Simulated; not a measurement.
Species: C₃H₈ClGe, net charge 0, doublet state. It need not be the lowest isomer of its formula. SMILES: [CH2][Ge]([CH3])([CH3])[Cl]
Structure (B3LYP-D3(BJ)/def2-TZVP minimum search):
```xyz
13

C     -0.8007     1.6055    -0.9996
Ge    -0.0711    -0.0305    -0.2967
C      1.6372    -0.4914    -1.1258
C     -1.3790    -1.4823    -0.3010
Cl     0.3854     0.3510     1.8313
H     -1.8574     1.8358    -0.9349
H     -0.1685     2.3906    -1.3967
H      2.0655    -1.3617    -0.6304
H      1.4911    -0.7173    -2.1828
H      2.3308     0.3432    -1.0328
H     -1.6413    -1.7463    -1.3263
H     -2.2789    -1.1712     0.2277
H     -0.9625    -2.3564     0.1976
```
Charge 0, spin multiplicity 2.

Wanted: atomisation energy (electronic, to ground-state atoms), in eV. Valence correlation only, unless marked. UHF or UKS for open shells. Spin-orbit coupling is left out. The frozen core is the preceding noble-gas configuration, with the filled d and f shells of earlier blocks. Non-relativistic. The coupled-cluster limit lacks core correlation, which all-electron functionals hold. Basis-set limits of correlation are two-point, X^-3; Hartree-Fock from the larger set.

```csv
level,program,atomisation energy (eV)
revPBE/def2-TZVPD,unnamed code,?
r2SCAN-D3(BJ)/def2-TZVPD,unnamed code + dftd3,48.36
PBE0-D3(BJ)/def2-TZVP,unnamed code + dftd3,?
r2SCAN0/def2-TZVPD,unnamed code,47.85
LC-wPBE/def2-TZVPD,unnamed code,47.87
RPA@PBE/def2-TZVPP,unnamed code,44.80
"CCSD(T)/CBS(def2-TZVPP,def2-QZVPP)",unnamed code,48.01
```

Question: What belongs in the gaps?

Answer: 
- revPBE/def2-TZVPD, atomisation energy (eV): 46.82
- PBE0-D3(BJ)/def2-TZVP, atomisation energy (eV): 48.26
